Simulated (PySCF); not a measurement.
Gas-phase reaction: 4 Ga(CH₃)₃ ⇌ 4 GaH₃ + 3 C₄H₈ (cyclic)

Computed with PySCF and rigid-rotor harmonic-oscillator thermochemistry at 1 bar. † marks an energy on the PBE0/def2-TZVP geometry and frequencies. MP2 and CCSD(T) freeze the core. All species are closed-shell singlets. Ga: all electrons, no relativistic terms. Methyl groups turn as free rotors in Ga(CH₃)₃. GaH₃: computed as isolated molecules; such fragments, hydroxides, amides, oligomers or adducts are transient or little studied in the gas. MP2 isn't extrapolated to the basis-set limit; its ΔH°(298 K) is 629.9 kJ in def2-SVP and 767.4 kJ in def2-TZVPP. CCSD(T) isn't extrapolated to the basis-set limit. The harmonic model lacks anharmonicity and excited electronic states, which grow with temperature; levels with a mode under 35 cm⁻¹ are left out.

ΔH° and ΔS° at 298 K: CCSD(T)/def2-SVP† 584 kJ, 238 J/K; HF/def2-TZVP† 581 kJ, 238 J/K; MP2/def2-SVP† 630 kJ, 238 J/K; MP2/def2-TZVPP† 767 kJ, 238 J/K.

Problem. With the heat capacities included, give log10 K (1 bar) at 500, 800, 1000, 1200, 1400 K from CCSD(T)/def2-SVP†, HF/def2-TZVP†, MP2/def2-SVP†, MP2/def2-TZVPP†.

Solution. 
```csv
T (K),CCSD(T)/def2-SVP†,HF/def2-TZVP†,MP2/def2-SVP†,MP2/def2-TZVPP†
500,-48.9,-48.6,-53.7,-68.1
800,-26.4,-26.3,-29.5,-38.4
1000,-18.9,-18.8,-21.4,-28.5
1200,-13.9,-13.8,-15.9,-21.9
1400,-10.3,-10.2,-12.0,-17.2
```
